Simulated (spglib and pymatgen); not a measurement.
Simulated powder pattern, Co Kα, λ = 1.79026 Å (kinematic, ideal powder, no thermal factors, no anomalous dispersion; the 14 strongest lines at most, above 1 %, up to 2θ = 90°):

```json
[
 {"2θ (°)": "22.88", "I/Imax (%)": "95"},
 {"2θ (°)": "24.72", "I/Imax (%)": "73"},
 {"2θ (°)": "25.99", "I/Imax (%)": "27"},
 {"2θ (°)": "26.83", "I/Imax (%)": "30"},
 {"2θ (°)": "27.06", "I/Imax (%)": "16"},
 {"2θ (°)": "34.15", "I/Imax (%)": "100"},
 {"2θ (°)": "35.63", "I/Imax (%)": "71"},
 {"2θ (°)": "39.02", "I/Imax (%)": "36"},
 {"2θ (°)": "42.43", "I/Imax (%)": "58"},
 {"2θ (°)": "47.49", "I/Imax (%)": "30"},
 {"2θ (°)": "48.76", "I/Imax (%)": "18"},
 {"2θ (°)": "53.20", "I/Imax (%)": "24"},
 {"2θ (°)": "55.30", "I/Imax (%)": "18"},
 {"2θ (°)": "70.18", "I/Imax (%)": "16"}
]
```

Which structure gives this pattern?
A) BaNaPO4, P3m1 (No. 156), a = b = 5.6973 Å, c = 7.3133 Å, α = β = 90.00°, γ = 120.00°
B) BaMo(PO4)2, C2/m (No. 12), a = 8.3896 Å, b = 5.3601 Å, c = 7.9854 Å, α = γ = 90.00°, β = 94.42°
C) Ba3In2MoO9, P-3m1 (No. 164), a = b = 5.9578 Å, c = 7.3199 Å, α = β = 90.00°, γ = 120.00°
D) Ba2Cu(PO4)2, C2/m (No. 12), a = 12.2348 Å, b = 5.1434 Å, c = 6.9159 Å, α = γ = 90.00°, β = 105.70°

B, BaMo(PO4)2, C2/m (No. 12), a = 8.3896 Å, b = 5.3601 Å, c = 7.9854 Å, α = γ = 90.00°, β = 94.42°

Other candidates: Ba3In2MoO9, DFT-relaxed, Materials Project mp-1228643; Ba2Cu(PO4)2, DFT-relaxed, Materials Project mp-9372; BaNaPO4, DFT-relaxed, Materials Project mp-1227883.

Structure: Materials Project mp-555549, relaxed with DFT. (spglib and pymatgen; tolerance 0.01 Å.)
